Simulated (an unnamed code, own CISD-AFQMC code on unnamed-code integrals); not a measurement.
C2HN, SMILES `[C-]#[N+][CH]` (excited singlet) (charge 0, multiplicity 1). This singlet is an excited state, 0.12 eV above the relaxed triplet at the level B3LYP/cc-pVTZ // PBE0-D3(BJ)/def2-TZVP (unnamed code).

Cartesian coordinates (Å):
```xyz
4

C      1.6585    -0.1331    -0.1550
N      0.4874     0.0688    -0.0180
C     -0.7408     0.4661     0.1735
H     -1.4051    -0.4018    -0.0004
```
Charge 0, spin multiplicity 1.

Frozen-core energies in cc-pVDZ from the unnamed code at a geometry from PBE0-D3(BJ)/def2-TZVP; the HF reference has <S^2> = 0.00 (restricted, and unstable towards unrestricted orbitals) and the T1 diagnostic is 0.019.

| level | energy (Ha) | difference from CCSDTQ (mHa) |
|---|---|---|
| HF | -130.61779 | 416.53 |
| MP2 | -130.98558 | 48.74 |
| CCSD | -131.01409 | 20.23 |
| CCSD(T) | -131.03176 | 2.56 |
| CCSDT | -131.03286 | 1.47 |
| CCSDT(Q) | -131.03446 | -0.14 |
| phaseless AFQMC, CISD trial (own CISD-AFQMC code on the unnamed code integrals; ±0.38 mHa) | -131.03411 | 0.21 |
| CCSDTQ | -131.03432 | 0.00 |
